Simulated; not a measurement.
**Gaps and forces of twisted h-SiC/h-AlN monolayer on bilayer, 27.80° (78 atoms) up the ladder of functionals**

What does exact exchange change in twisted h-SiC/h-AlN monolayer on bilayer, 27.80° (78 atoms)?

Program: an electronic-structure code. Level of theory: Kohn-Sham DFT, PBE+D4, PAW (set soft_2), plane waves. Results are calculated unless marked as measured.

### 1. The structure

The cell holds 78 atoms: 26 Si, 26 C, 13 Al and 13 N. Cell: a = 11.231 Å, b = 11.231 Å, c = 18.580 Å, α = 90.0°, β = 90.0°, γ = 120.0°. It derives from SiC and AlN. h-SiC (a = 3.1 Å) under h-AlN (a = 3.13 Å), monolayer on bilayer, commensurate cell of 13 unit cells a layer, twist 27.80 deg, both strained to the mean lattice constant; facing planes 3.19, 3.39 Å apart; 12 Å of vacuum; layers as built, displaced by a Gaussian of 0.01 Å. Regions: layer 1, 26 atoms (13 Si and 13 C); layer 2, 26 atoms (13 Si and 13 C); layer 3, 26 atoms (13 Al and 13 N). Vacuum lies along c.

Coordinates:

```xyz
78
Lattice="11.2313 0.0000 0.0000 -5.6156 9.7266 0.0000 0.0000 0.0000 18.5800" Properties=species:S:1:pos:R:3
Si    0.4418    1.7484    6.0169
C     1.7192    0.4955    6.0082
Si   -0.4282    4.7454    6.0084
C     0.8763    3.4868    6.0043
Si   -1.2942    7.7324    6.0021
C     0.0018    6.4797    5.9919
Si    3.4528    0.9928    6.0116
C    -0.8890    9.4876    5.9776
Si    2.6018    4.0035    5.9902
C     3.8918    2.7551    5.9958
Si    1.7419    6.9910    5.9995
C     3.0140    5.7334    6.0101
Si    6.4875    0.2472    5.9870
C     2.1797    8.7434    6.0064
Si    5.6304    3.2259    6.0171
C     6.9068    1.9920    6.0088
Si    4.7475    6.2341    5.9798
C     6.0438    4.9930    6.0080
Si    3.8886    9.2361    5.9854
C     5.1858    7.9847    5.9835
Si    8.6284    2.5046    5.9859
C     9.9350    1.2466    6.0175
Si    7.7785    5.4689    6.0017
C    -2.1704    4.2392    6.0112
Si   -4.3214    8.4719    5.9950
C    -3.0313    7.2275    5.9902
Si    0.8744    3.5001    9.2014
C     2.1650    2.2489    9.1811
Si   -0.0006    6.4757    9.1765
C     1.2790    5.2405    9.1954
Si   -0.8727    9.4869    9.1860
C     0.4334    8.2293    9.2051
Si    3.8808    2.7277    9.1755
C     5.1679    1.4960    9.2034
Si    3.0343    5.7485    9.1824
C     4.3155    4.4857    9.1683
Si    2.1606    8.7304    9.1912
C     3.4541    7.4975    9.1895
Si    6.9052    1.9887    9.2062
C     8.2143    0.7447    9.1828
Si    6.0390    4.9933    9.1886
C     7.3357    3.7553    9.1941
Si    5.1814    7.9710    9.2032
C     6.4856    6.7116    9.1910
Si    9.9291    1.2403    9.1990
C    11.2182    0.0070    9.1837
Si   -2.1589    4.2517    9.1837
C    -0.8593    2.9753    9.1837
Si   -3.0248    7.2286    9.1858
C    -1.7360    5.9832    9.1863
Si    1.7056    0.4858    9.1828
C    -2.5773    8.9665    9.1692
Al    7.7664    1.0015   12.5761
N     7.3400    2.7495   12.6082
Al    5.6203    3.2507   12.5833
N     5.1775    4.9981   12.5796
Al    4.7566    0.2406   12.5688
N     4.3154    2.0082   12.5887
Al    3.4468    5.4918   12.5729
N     3.0228    7.2232   12.5631
Al    2.5838    2.4916   12.5725
N     2.1643    4.2348   12.5684
Al   -3.8923    9.2191   12.5978
N     1.2892    1.2349   12.5759
Al    1.2851    7.7355   12.5748
N     0.8685    9.4877   12.5751
Al    0.4173    4.7239   12.5874
N    -0.0163    6.4930   12.5954
Al   -0.4236    1.7393   12.5781
N    -0.8568    3.5000   12.5636
Al    4.3429    8.4863   12.5852
N     9.5094    0.4766   12.5894
Al   -1.7372    6.9855   12.5651
N    -2.1637    8.7113   12.5803
Al    8.6310    3.9825   12.5935
N    -3.0280    5.7267   12.5740
Al    6.5053    6.2197   12.5686
N     6.0591    7.9805   12.5842
```

Before any run, some limits are plain. Only the Γ point is sampled, in a cell whose shortest periodic width is 10 Å.

### 2. Plane-wave single point

The first run fixes the reference, at a cutoff of 420 eV.

input.yaml

```yaml
crystal:
  lattice:
    - [11.2313, 0.0, 0.0]
    - [-5.61565, 9.72659, 0.0]
    - [0.0, 0.0, 18.58]
  atoms:
    - { symbol: Si, position: [0.12921, 0.17975, 0.32384] }
    - { symbol: C, position: [0.17854, 0.05094, 0.32337] }
    - { symbol: Si, position: [0.20581, 0.48788, 0.32338] }
    - { symbol: C, position: [0.25726, 0.35848, 0.32316] }
    [... 68 atom lines left out ...]
    - { symbol: Al, position: [0.20442, 0.71819, 0.67627] }
    - { symbol: "N", position: [0.25516, 0.89562, 0.67709] }
    - { symbol: Al, position: [0.9732, 0.40944, 0.6778] }
    - { symbol: "N", position: [0.02478, 0.58877, 0.67675] }
    - { symbol: Al, position: [0.89894, 0.63945, 0.67646] }
    - { symbol: "N", position: [0.94972, 0.82048, 0.6773] }
kpoints:
  mp_grid: { grid: [1, 1, 1] }
hamiltonian:
  xc: pbe
  dispersion: d4
scf:
  occupations: { method: fixed }
output:
  forces: true
  populations: true
  dos:
    method: { smearing: { sigma: 0.08 } }
    de: 0.1
    projected:
      site_lists:
        Al: [Al]
        C: [C]
        "N": ["N"]
        Si: [Si]
        layer_1: [0, 1, 2, 3, 4, 5, 6, 7, 8, 9, 10, 11, 12, 13, 14, 15, 16, 17, 18, 19, 20, 21, 22, 23, 24, 25]
        layer_2: [26, 27, 28, 29, 30, 31, 32, 33, 34, 35, 36, 37, 38, 39, 40, 41, 42, 43, 44, 45, 46, 47, 48, 49, 50, 51]
        layer_3: [52, 53, 54, 55, 56, 57, 58, 59, 60, 61, 62, 63, 64, 65, 66, 67, 68, 69, 70, 71, 72, 73, 74, 75, 76, 77]
  eigenvalues: true
  write_density: true
  write_potential: true
  volumetric_format: npy
```

Started as:

```sh
$ dft run input.yaml --threads 4 --pin off --max-ram 8192MiB --backend cpu --events-out ev --progress --plain --runs-dir out
```

Numbers of over 12 decimals in the logs are rounded to 6 here.

Log:

```text
Engine: dft, aarch64-unknown-linux-gnu
Pseudopotentials: kind: paw
Pseudopotential: Si, paw, valence charge 4, recommended cutoff 420 eV (normal), Si.paw
Pseudopotential: C, paw, valence charge 4, recommended cutoff 420 eV (normal), C.paw
Pseudopotential: Al, paw, valence charge 3, recommended cutoff 420 eV (normal), Al.paw
Pseudopotential: N, paw, valence charge 5, recommended cutoff 420 eV (normal), N.paw
[... 5 lines on functional and potentials left out ...]
Crystal: 78 atoms, lattice volume = 2029.721 Å³
Basis set: ecut = 420 eV, 39681 PW (Γ), exchange–correlation on 160×160×250 points (8 copies of the dense FFT grid, shifted against one another)
Bands: 234, of which v1, the nominal top of the filled ones, is band 156 counted from 1 (155 counted from 0)
Symmetry: 1 space group operations
Space group: P1 (ITA 1), of the structure as read, at distance tolerance 1.3e-4 Å
k-points: 1
[... 9 lines on functional and potentials left out ...]
Initial density: superposition of atomic densities (neutral atoms: chi_scale 0, normalization atom), corrected by the library's trained network
Initial wavefunctions: pseudopotential atomic-orbital guess
Functional: x = pbe(κ = 0.804, μ = 0.219515), c = pbe(β = 0.066725)
SCF iter   1: F=—  HF=-35059.827830 eV  |F-HF|=—  |Δ(HF+E_count)|=         —  Δρ=2.46e-3  dr2=2.08e-1  ethr=1.77e-3  ⟨swp⟩=6.0  Hψ=1020  notcnv=0  defer=73
preconditioner: auto → Resta (q_TF=auto, 1.997 Å⁻¹)  ε∞=2.9  [insulator: Δε(μ)=2.191 eV  Ē_g=10.435 eV  n_scr=286 (ndim 8)  ℏωp=14.6 eV  f_vac=0.427  ε∞_Penn≈2.9  vacuum switching on, ρ_ref=7.9e-3 e/Å³]
SCF iter   2: F=—  HF=-35059.809926 eV  |F-HF|=—  |Δ(HF+E_count)|=   1.79e-2  Δρ=1.22e-3  dr2=4.26e-2  ethr=6.68e-5  ⟨swp⟩=3.0  Hψ=395  notcnv=0  defer=76
SCF iter   3: F=—  HF=-35059.815954 eV  |F-HF|=—  |Δ(HF+E_count)|=   6.03e-3  Δρ=4.81e-4  dr2=6.97e-3  ethr=1.36e-5  ⟨swp⟩=4.0  Hψ=322  notcnv=0  defer=76
SCF iter   4: F=—  HF=-35059.817061 eV  |F-HF|=—  |Δ(HF+E_count)|=   1.11e-3  Δρ=1.40e-4  dr2=4.02e-4  ethr=2.24e-6  ⟨swp⟩=2.0  Hψ=275  notcnv=0  defer=76
SCF iter   5: F=—  HF=-35059.817222 eV  |F-HF|=—  |Δ(HF+E_count)|=   1.61e-4  Δρ=8.26e-5  dr2=1.54e-4  ethr=1.29e-7  ⟨swp⟩=2.0  Hψ=318  notcnv=0  defer=76
SCF iter   6: F=—  HF=-35059.817212 eV  |F-HF|=—  |Δ(HF+E_count)|=   1.05e-5  Δρ=1.67e-5  dr2=5.76e-6  ethr=4.93e-8  ⟨swp⟩=2.0  Hψ=317  notcnv=0  defer=72
SCF iter   7: F=—  HF=-35059.817533 eV  |F-HF|=—  |Δ(HF+E_count)|=   3.21e-4  Δρ=9.03e-6  dr2=1.80e-6  ethr=1.85e-9  ⟨swp⟩=2.0  Hψ=390  notcnv=0  defer=72
SCF iter   8: F=—  HF=-35059.817533 eV  |F-HF|=—  |Δ(HF+E_count)|=   1.22e-8  Δρ=2.63e-6  dr2=1.13e-7  ethr=5.78e-10  ⟨swp⟩=2.0  Hψ=317  notcnv=0  defer=72
SCF iter   9: F=-35059.817533 eV  HF=-35059.817533 eV  |F-HF|=4.12e-9  |Δ(HF+E_count)|=   8.10e-8  Δρ=6.77e-7  dr2=1.34e-8  ethr=3.21e-11  ⟨swp⟩=31.0  Hψ=2964  notcnv=0
WARN: dispersion: an atom stands within reach of a switch of its C6 between two reference coordination numbers of its element: through that C6 alone, e_disp changes by 0.025 eV or more while the distances to its neighbours run over a stretch of 0.05 Å that contains this geometry (sites counted from 0 in the run's list of atoms or, [...]
SCF 1 converged in 9 iterations: F = -35059.817533 eV  dr2 = 1.34e-8
  greatest PAW one-centre occupation: 0.792 electrons in one spin orbital (limit 2), on the N atom at site 75 (counted from 0), in its partial waves of l = 0
WARN: The output density's exchange-correlation potential varies sharply where the density is thin. Do not read a vacuum level from v_tot or v_xc, or from such a field of the output density. On a cell that repeats whose density bears no net charge and no dipole along the vacuum's axis use v_es (v_loc + v_h of the components); [...]
SCF converged after 9 iterations
Free energy (F): -35059.817533 eV
Harris-Foulkes:  -35059.817533 eV  (|F-HF|=4.12e-9)
Internal energy: -35059.817533 eV  (E = F + TS)
E sigma→0 (E₀):  -35059.817533 eV
Fermi energy:    0.603884 eV
--- Per-component energies (eV) ---
  E_band       = -1535.284795
  E_kinetic    = 5441.841894
  E_local      = -68477.334112  (includes V_loc(G=0)·N_el)
  E_nonlocal   = 2091.680034
  E_hartree    = 32045.699654
  E_xc         = -3993.450213
  E_vxc        = -4144.522239  (∫ρ·V_xc dr)
  E_paw        = -23648.692890  (= ΣΔE_a)
  E_vpaw       = -538.338165  (= ΣTr[D̂ρ^β])
  E_aug_tail   = 0.001597  (compensation charges beyond the density's cutoff)
  E_ewald      = 21498.943184
  E_disp       = -18.506681  (pairwise vdW)
  E_smearing   = -0.000000  (= −TS)
  E_closure    = -0.000000  (closes the sum)
  Σ components = -35059.817533   (vs F -35059.817533, Δ=0.00e0)
--- Forces (eV/Å), atoms counted from 1 ---
  atom   1  Si    -0.39458890    -0.05468165     0.15183731
  atom   2  C      0.24558931    -0.07508019    -0.00899562
  atom   3  Si    -0.01946623    -0.53695133     0.15184055
  atom   4  C     -0.17717155     0.37012449    -0.06191169
  atom   5  Si    -0.28609695    -0.05790300     0.10335121
  atom   6  C      0.23325367     0.44213332     0.00055068
  atom   7  Si    -0.37307228     0.65418902     0.08036093
  atom   8  C      1.03782505    -0.39688792     0.02269677
  atom   9  Si    -0.24185285    -0.53820903     0.24534090
  atom  10  C      0.06202218    -0.40833387     0.00996723
  atom  11  Si    -0.43566901     0.05039322     0.18509779
  atom  12  C      0.36072549     0.38217203    -0.12383502
  atom  13  Si    -0.57091575    -0.08906870     0.23372253
  atom  14  C     -0.56322866    -0.38062467    -0.12482871
[...]
atom  77  Al    -0.82740149     0.39642390    -0.22617886
  atom  78  N     -0.06741168    -0.42246915     0.05524357
  max |Σ_I F_I| component: 2.49e-4 eV/Å
--- Band table (eV) ---
  k-point 0: bands = ["-13.5223", "-13.3986", "-12.8796", "-12.7314", [... 218 levels ...], "6.5156", "6.5401", "6.5611", "6.5683", "6.6442", "6.9726", "7.0445", "7.0653", "7.0905", "7.1744", "7.1918", "7.2571"]
--- Löwdin populations: 78 sites ---
  site symbol       q [e]
     0     Si      2.8893
     1      C      4.9884
     2     Si      2.8935
[...]
77      N      6.0891
  spilling = 0.011364 (of n_electrons = 312.000000)
```

The job ended after 25 s (4 threads of Arm Neoverse V1, shared host; peak memory 1.9 GiB).

The column dr2 measures how far the density is from self-consistency, as an energy; F and HF (Harris–Foulkes) agree once it is small.

The program notes that the dispersion model switches parameters near this geometry and the exchange-correlation potential is rough where the density is thin.

Read from the output:

- free energy: -35059.8175 eV
- free energy per atom: -449.4848 eV/atom
- SCF cycles: 9
- r.m.s. force component: 0.3323 eV/Å
- longest force: 1.111 eV/Å
- Fermi energy: 0.6039 eV
- gap (highest filled to lowest empty level): 2.078 eV
- spilling of the projection: 0.01136

The r.m.s. force component of 0.33 eV/Å sets the scale for the differences below.

### 3. Functional HSE06+D4

HSE06 mixes in a quarter of exact exchange at short range, which counters self-interaction, at a higher cost. Besides, the parameters of the dispersion term change with the functional.

This step: Kohn-Sham DFT, HSE06+D4, PAW (set soft_2), plane waves.

input.yaml, as its differences from that of step 2:

```diff
@@ -10,3 +10,3 @@
 hamiltonian:
-  xc: pbe
+  xc: hse06
   dispersion: d4
@@ -30,4 +30 @@
   eigenvalues: true
-  write_density: true
-  write_potential: true
-  volumetric_format: npy
```

Log:

```text
exact exchange: scf.exx.singularity resolves to wigner_seitz, which cuts the screened interaction at the faces of the exchange supercell's Wigner-Seitz cell, so that each pair interacts once, at the shortest of its separations (the periodic images that this leaves out come, [...]
[...]
davidson cushion auto → on  (no smearing: the cushion is to keep the highest requested band from converging to the state above it; pin scf.eigensolver.cushion to override)
Crystal: 78 atoms, lattice volume = 2029.721 Å³
Basis set: ecut = 420 eV, 39681 PW (Γ), exchange–correlation on 160×160×250 points (8 copies of the dense FFT grid, shifted against one another)
Bands: 234, of which v1, the nominal top of the filled ones, is band 156 counted from 1 (155 counted from 0)
Symmetry: 1 space group operations
[...]
k-points: 1
[...]
SCF iter   1: F=—  HF=-35057.865567 eV  |F-HF|=—  |Δ(HF+E_count)|=         —  Δρ=2.56e-3  dr2=2.21e-1  ethr=1.77e-3  ⟨swp⟩=12.0  Hψ=1453  notcnv=0
[...]
SCF iter   5: F=—  HF=-35057.874995 eV  |F-HF|=—  |Δ(HF+E_count)|=   1.29e-3  Δρ=1.71e-4  dr2=6.54e-4  ethr=1.44e-6  ⟨swp⟩=9.0  Hψ=728  notcnv=0
SCF iter   6: F=-35057.875478 eV  HF=-35057.875482 eV  |F-HF|=3.69e-6  |Δ(HF+E_count)|=   4.87e-4  Δρ=5.76e-5  dr2=1.19e-4  ethr=2.10e-7  ⟨swp⟩=9.0  Hψ=832  notcnv=0
SCF 1 stopped early in 6 iterations: F = -35057.875478 eV  dr2 = 1.19e-4
[...]
Exchange kernel: α = 0.2500, screened, ω = 0.2079 Å⁻¹, Wigner–Seitz truncation, v(0) = 968.4513 eV·Å³, q-mesh 1×1×1, nearest image of the exchange supercell L = 11.23 Å, pair-density grid 50×50×90, without the augmentation charges, whose exchange is taken in its separable form (sized by the pseudopotential files, 72×72×125 at the most)
Frozen-core exchange: fock
SCF iter   1: F=—  HF=-35075.694430 eV  |F-HF|=—  |Δ(HF+E_count)|=         —  Δρ=4.05e-3  dr2=3.08e-1  ethr=3.80e-7  ⟨swp⟩=16.0  Hψ=1744  notcnv=0
[...]
iter 7 solved again at ethr=4.56e-9 eV; its pass at ethr=5.27e-8 eV (dr2=1.42e-5 eV) is discarded
SCF iter   7: F=-35075.700555 eV  HF=-35075.700569 eV  |F-HF|=1.40e-5  |Δ(HF+E_count)|=   1.72e-4  Δρ=2.31e-5  dr2=3.56e-5  ethr=4.56e-9  ⟨swp⟩=3.0  Hψ=1256  notcnv=0
SCF 2 stopped early in 7 iterations: F = -35075.700555 eV  dr2 = 3.56e-5
  Residual-converged pass: ⟨swp⟩=4.0  Hψ=622  notcnv=0  max |occ|·‖R‖ = 5.6e-6 eV (tolerance 6.7e-6 eV)  dr2=3.54e-5  dr2_onsite=5.38e-7  max |Δocc| = 0.0e0
hybrid outer 1: dexx = +1.472e-1 eV, tail = 9.24e-5 eV
[...]
Frozen-core exchange: fock
SCF iter   1: F=—  HF=-35075.700202 eV  |F-HF|=—  |Δ(HF+E_count)|=         —  Δρ=2.18e-5  dr2=1.12e-5  ethr=1.48e-7  ⟨swp⟩=7.0  Hψ=562  notcnv=0
[...]
SCF iter   5: F=—  HF=-35075.700202 eV  |F-HF|=—  |Δ(HF+E_count)|=   7.55e-8  Δρ=7.69e-7  dr2=3.09e-8  ethr=9.91e-11  ⟨swp⟩=4.0  Hψ=606  notcnv=0
SCF iter   6: F=-35075.700202 eV  HF=-35075.700202 eV  |F-HF|=5.46e-9  |Δ(HF+E_count)|=   5.09e-8  Δρ=6.56e-7  dr2=9.37e-9  ethr=6.74e-12  ⟨swp⟩=13.0  Hψ=907  notcnv=0
SCF 3 converged in 6 iterations: F = -35075.700202 eV  dr2 = 9.37e-9
[...]
hybrid outer 2: dexx = +2.103e-6 eV, tail = 2.12e-8 eV, Δε = 1.65e-3 eV (about 3.66e-5 eV left of the loop's levels), ΔF = 2.03e-3 eV/Å (tail 1.35e-4)
[...]
hybrid SCF converged: 2 outer / 13 inner (+6 warm-up), last move |dexx| = 2.10e-6 eV, tail = 2.12e-8 eV
Stability not checked: this state was not tested for a lower state beside it, because the functional holds exact exchange (a hybrid, or Hartree-Fock), whose exchange loop this test does not read (fock_operator; see scf.lower_state_search)
Free energy (F): -35075.700202 eV
Frozen-core exchange: fock
[...]
Internal energy: -35075.700202 eV  (E = F + TS)
E sigma→0 (E₀):  -35075.700202 eV
Fermi energy:    0.034226 eV
[...]
Σ components = -35075.700202   (vs F -35075.700202, Δ=0.00e0)
--- Forces (eV/Å), atoms counted from 1 ---
  atom   1  Si    -0.39499553    -0.06102078     0.13246403
  atom   2  C      0.25920428    -0.07315210    -0.00048727
  atom   3  Si    -0.01421451    -0.54527246     0.13382739
  atom   4  C     -0.18756467     0.38451647    -0.06412763
[...]
atom  78  N     -0.07077226    -0.40889476     0.04697080
  max |Σ_I F_I| component: 2.60e-4 eV/Å
--- Band table (eV) ---
[...]
--- Löwdin populations: 78 sites ---
  site symbol       q [e]
     0     Si      2.8421
     1      C      5.0282
     2     Si      2.8458
[...]
77      N      6.1260
  spilling = 0.012154 (of n_electrons = 312.000000)
```

Wall time 4 min (4 threads); peak memory 4.2 GiB.

Forces differ from the reference by 16 meV/Å r.m.s., 4.9 % of their size; the gap by +0.84 eV. It took 4 min and 19 cycles; the reference's time can't be set against it, since the two runs asked for unlike analyses. The program warns that the dispersion model switches parameters near this geometry, so part of the change in forces and pressure may be an artefact.

Read from the output:

```
free energy                                      : -35075.7002 eV
free energy per atom                             : -449.6885 eV/atom
SCF cycles                                       : 19
r.m.s. force component                           : 0.3394 eV/Å
longest force                                    : 1.151 eV/Å
Fermi energy                                     : 0.03423 eV
gap (highest filled to lowest empty level) : 2.923 eV
spilling of the projection                       : 0.01215
```

Length of the force by element:

```
element  coordination  atoms  mean length of the force (eV/Å)  spread  least   most
     Al           all     13                            0.529   0.260  0.265   1.06
      C           all     26                            0.529   0.221  0.138   1.15
      N           all     13                            0.498   0.193  0.243  0.899
     Si           all     26                            0.591   0.205  0.198  0.994
```

Löwdin charges by element (they lack the spilled electrons, 0.049 e an atom on average):

```
element  coordination  atoms  mean charge (e)  spread  least   most
     Al           all     13             1.19  0.0035   1.19    1.2
      C           all     26            -1.03  0.0079  -1.05  -1.02
      N           all     13            -1.12  0.0044  -1.13  -1.12
     Si           all     26             1.14   0.014   1.12   1.16
```

By region:

```
 region  atoms  mean length of the force (eV/Å)
layer 1     26                            0.548
layer 2     26                            0.572
layer 3     26                            0.514
```

States in the cell by windows of 1 eV, zero at the Fermi level; the larger projections on atomic orbitals stand beside the total:

```
from (eV)  to (eV)  total  layer 1   C p  layer 2  layer 3  Si p   N p
      -10       -9    0.0      0.0   0.0      0.0      0.0   0.0   0.0
       -9       -8   24.0     12.0  12.6     11.8      0.0   2.9   0.0
       -8       -7    0.0      0.0   0.0      0.0      0.0   0.0   0.0
       -7       -6    0.1      0.1   0.0      0.0      0.0   0.0   0.0
       -6       -5   38.7     13.7  14.9     12.7     12.0   5.1   8.2
       -5       -4   34.8     13.2  16.2     14.5      6.8  10.0   4.9
       -4       -3   26.8     16.0  12.6      3.8      6.8   6.9   5.0
       -3       -2   38.5      5.3  13.0     14.0     18.8   5.9  13.9
       -2       -1   46.2     11.2  18.1     12.3     21.8   5.3  19.0
       -1        0   23.3      5.0  10.5      7.1     10.4   1.6   9.7
        0        1    1.7      0.2   1.0      0.9      0.5   0.1   0.5
        1        2    0.0      0.0   0.0      0.0      0.0   0.0   0.0
        2        3    4.9      3.2   0.7      1.2      0.2   3.6   0.0
        3        4   17.9      7.8   2.2      6.8      1.6  11.7   0.2
        4        5    7.7      2.1   0.7      2.6      1.0   2.9   0.1
```

The curve was stored every 0.10 eV, coarse against its broadening of 0.08 eV, so these counts are rough.

With fixed occupations the program's Fermi level is the highest filled level; weight inside the gap is the broadening of levels at its edges.

Between -16 and -10 eV lie 78 more states.

The levels nearest the highest filled one (over half full), pooled over k-points and spins:

```
level less the highest filled one (eV)  occupation
                                -0.350           2
                                -0.255           2
                                -0.244           2
                               -0.0873           2
                               -0.0604           2
                                     0           2
                                  2.92           0
                                  2.97           0
                                  2.98           0
                                  3.03           0
                                  3.06           0
                                  3.09           0
```

(Continued in part 2 of 3.)

[Logs are printed without paths, hosts, clocks, repeated set-up lines and the standing remarks that a program may print on its own settings, such as how far it seeks lower states.]

[Hosts, paths, dates, database ids (printed as entryN), source tags and the programs' standing remarks are cut or masked in the printed files.]
